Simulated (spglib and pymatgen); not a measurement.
# Re(TeCl6)2: a form to analyse

Space group P-1 (No. 2); a = 6.628 Å, b = 7.136 Å, c = 10.885 Å, α = 70.97°, β = 87.81°, γ = 64.05°

```json
[
 {"atom": "Re", "site": "1a", "symmetry": "-1", "x": "0.0000", "y": "0.0000", "z": "0.0000"},
 {"atom": "Te", "site": "2i", "symmetry": "1", "x": "0.7429", "y": "0.5029", "z": "0.2430"},
 {"atom": "Cl", "site": "2i", "symmetry": "1", "x": "0.0246", "y": "0.2744", "z": "0.4210"},
 {"atom": "Cl", "site": "2i", "symmetry": "1", "x": "0.5692", "y": "0.2696", "z": "0.2994"},
 {"atom": "Cl", "site": "2i", "symmetry": "1", "x": "0.3949", "y": "0.7845", "z": "0.0129"},
 {"atom": "Cl", "site": "2i", "symmetry": "1", "x": "0.0035", "y": "0.2360", "z": "0.7898"},
 {"atom": "Cl", "site": "2i", "symmetry": "1", "x": "0.0689", "y": "0.2202", "z": "0.0983"},
 {"atom": "Cl", "site": "2i", "symmetry": "1", "x": "0.4839", "y": "0.2675", "z": "0.6460"}
]
```

### Question
Treat the ions as point charges Re +4, Te +4, Cl -1: what are the Madelung potentials and the lattice sum per formula unit?

### Answer
Ewald energy -229.70 eV per Re(TeCl6)2 (-22162 kJ/mol). Potentials: Re (1a) -26.64 V, Te (2i) -28.07 V, Cl (2i at 0.025, 0.274, 0.421) 6.06 V, Cl (2i at 0.569, 0.270, 0.299) 8.02 V, Cl (2i at 0.395, 0.785, 0.013) 15.41 V, Cl (2i at 0.004, 0.236, 0.790) 12.67 V, Cl (2i at 0.069, 0.220, 0.098) 14.68 V, Cl (2i at 0.484, 0.267, 0.646) 7.29 V (zero of potential: the cell average). This is the point-charge term alone, without repulsion, polarisation or covalency.

Structure: Materials Project mp-28633, relaxed with DFT. (spglib and pymatgen; tolerance 0.01 Å.)
